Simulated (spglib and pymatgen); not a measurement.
An unreduced description of a crystal follows.

```cif
data_Cu8Mg4O16
_chemical_formula_sum 'Cu8 Mg4 O16'
_space_group_name_H-M_alt 'P 1'
_space_group_IT_number 1
_cell_length_a 13.37828
_cell_length_b 3.04320
_cell_length_c 10.29665
_cell_angle_alpha 72.809
_cell_angle_beta 134.622
_cell_angle_gamma 90.000
loop_
_space_group_symop_operation_xyz
  'x, y, z'
loop_
_atom_site_label
_atom_site_type_symbol
_atom_site_fract_x
_atom_site_fract_y
_atom_site_fract_z
_atom_site_occupancy
Cu1 Cu 0.32287 0.47338 0.14820 1
Cu2 Cu 0.68323 0.91918 0.00856 1
Cu3 Cu 0.18323 0.34322 0.27836 1
Cu4 Cu 0.68323 0.11302 0.50856 1
Cu5 Cu 0.82287 0.70358 0.91800 1
Cu6 Cu 0.18323 0.14938 0.77836 1
Cu7 Cu 0.82287 0.50974 0.41800 1
Cu8 Cu 0.32287 0.27954 0.64820 1
Mg1 Mg 0.00305 0.03475 0.36403 1
Mg2 Mg 0.50305 0.58801 0.56253 1
Mg3 Mg 0.50305 0.33625 0.06253 1
Mg4 Mg 0.00305 0.28651 0.86403 1
O1 O 0.63619 0.60712 0.30239 1
O2 O 0.75305 0.55398 0.71328 1
O3 O 0.86991 0.78534 0.12417 1
O4 O 0.63619 0.83742 0.80239 1
O5 O 0.13619 0.74936 0.89045 1
O6 O 0.25305 0.56878 0.71328 1
O7 O 0.50305 0.98895 0.91462 1
O8 O 0.00305 0.39163 0.51194 1
O9 O 0.36991 0.87340 0.03611 1
O10 O 0.13619 0.51906 0.39045 1
O11 O 0.36991 0.10370 0.53611 1
O12 O 0.25305 0.05398 0.21328 1
O13 O 0.50305 0.23113 0.41462 1
O14 O 0.00305 0.63381 0.01194 1
O15 O 0.86991 0.01564 0.62417 1
O16 O 0.75305 0.06878 0.21328 1
```

Task: Find the space group, the conventional cell and the occupied Wyckoff positions.

Result: Orthorhombic, point group mmm, Pearson symbol oP28; the primitive cell holds 28 atoms. Sites, in one of the equivalent choices of origin:

Space group Pbcm (No. 57); a = 3.0432 Å, b = 9.8367 Å, c = 9.0674 Å, α = 90.00°, β = 90.00°, γ = 90.00°

```tsv
atom	site	symmetry	x	y	z
Mg	4d	..m	0.1241	0.6507	0.2500
Cu	8e	1	0.3469	0.3849	0.0698
O	8e	1	0.3651	0.0440	0.1169
O	4c	2..	0.0074	0.7500	0.0000
O	4d	..m	0.3711	0.2987	0.2500
```

Coordinates from mp-1041631 of the Materials Project (computed, not measured). By spglib and pymatgen, symprec 0.01 Å.
